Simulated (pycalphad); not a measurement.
## Effect of Sn content in Al-Zn-Sn

All values are pycalphad results on the COST 507 light-alloy database (1999) (1 atm), not direct measurements. The data set is of 1999 and partly superseded. Amounts are mole fractions of atoms.

```json
[
 {"alloy": "Al-9.415Zn-1.681Sn (wt.%)", "liquidus (K)": "915", "first solid": "fcc", "solidus (K)": "477", "phases at 380 K": "fcc 0.97, hcp (Zn) 0.02, bct (Sn) under 0.01"},
 {"alloy": "Al-9.064Zn-6.433Sn (wt.%)", "liquidus (K)": "908", "first solid": "fcc", "solidus (K)": "477", "phases at 380 K": "fcc 0.96, hcp (Zn) 0.02, bct (Sn) 0.02"},
 {"alloy": "Al-8.635Zn-12.26Sn (wt.%)", "liquidus (K)": "[?]", "first solid": "fcc", "solidus (K)": "477", "phases at 380 K": "[?]"},
 {"alloy": "Al-7.888Zn-22.39Sn (wt.%)", "liquidus (K)": "887", "first solid": "fcc", "solidus (K)": "476", "phases at 380 K": "fcc 0.91, bct (Sn) 0.07, hcp (Zn) 0.02"}
]
```

### Question
Some entries are withheld; supply them.

### Answer

- Al-8.635Zn-12.26Sn (wt.%), liquidus (K): 900
- Al-8.635Zn-12.26Sn (wt.%), phases at 380 K: fcc 0.94, bct (Sn) 0.03, hcp (Zn) 0.02
